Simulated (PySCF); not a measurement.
Gas-phase reaction: 2 SiCl₃ + 2 SiF₄ → 3 SiCl₂F₂ + SiF₂

Method: PySCF energies plus ideal-gas RRHO corrections (1 bar). † marks an energy on the PBE0/def2-TZVP geometry and frequencies; other levels use their own. CCSD(T) freezes the core. 6-31G* has spherical d functions here. Open shells (unrestricted): SiCl₃ (multiplicity 2); the rest are closed-shell singlets. B3LYP is the form with VWN-RPA correlation. CCSD(T) isn't extrapolated to the basis-set limit; its ΔH°(298 K) is -172.0 kJ in def2-SVP and -159.4 kJ in def2-TZVPP. The harmonic model lacks anharmonicity and excited electronic states, which grow with temperature; levels with a mode under 35 cm⁻¹ are left out.

ΔH° and ΔS° at 298 K: B3LYP/def2-TZVP† -147 kJ, 18 J/K; CCSD(T)/def2-SVP† -172 kJ, 18 J/K; CCSD(T)/def2-TZVPP† -159 kJ, 18 J/K; HF/6-31G* -90 kJ, 18 J/K; PBE/def2-SVP -154 kJ, 17 J/K.

Problem. With the heat capacities included, give log10 K (1 bar) at 600, 800, 1000, 1400, 2000 K from B3LYP/def2-TZVP†, CCSD(T)/def2-SVP†, CCSD(T)/def2-TZVPP†, HF/6-31G*, PBE/def2-SVP.

Solution. 
| T (K) | B3LYP/def2-TZVP† | CCSD(T)/def2-SVP† | CCSD(T)/def2-TZVPP† | HF/6-31G* | PBE/def2-SVP |
|---|---|---|---|---|---|
| 600 | 13.8 | 15.9 | 14.9 | 8.8 | 14.3 |
| 800 | 10.6 | 12.2 | 11.4 | 6.9 | 11.0 |
| 1000 | 8.7 | 10.0 | 9.3 | 5.7 | 8.9 |
| 1400 | 6.5 | 7.4 | 7.0 | 4.4 | 6.7 |
| 2000 | 4.9 | 5.5 | 5.2 | 3.4 | 5.0 |
